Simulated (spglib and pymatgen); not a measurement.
**CeGa₃Pd structure problem**

CeGa$_{3}$Pd: orthorhombic, a = 6.3842 Å, b = 10.3188 Å, c = 5.8510 Å, α = 90.00°, β = 90.00°, γ = 90.00°.

Problem. Give the spacings of the planes (-1 2 1) and (2 3 -2) and the angle between them.

Solution. d(-1 2 1) = 3.309 Å, d(2 3 -2) = 1.827 Å, angle between normals 108.0°; both lie in the zone [-1 0 -1].

Problem. Give the spacings of the planes (2 -1 0) and (233) and the angle between them.

Solution. d(2 -1 0) = 3.050 Å, d(233) = 1.498 Å, angle between normals 71.4°; both lie in the zone [-3 -6 8].

Problem. Give the spacings of the planes (2 0 -1) and (011) and the angle between them.

Solution. d(2 0 -1) = 2.802 Å, d(011) = 5.090 Å, angle between normals 114.6°; both lie in the zone [1 -2 2].

Structure: Materials Project mp-1078348, relaxed with DFT. (spglib and pymatgen; tolerance 0.01 Å.)
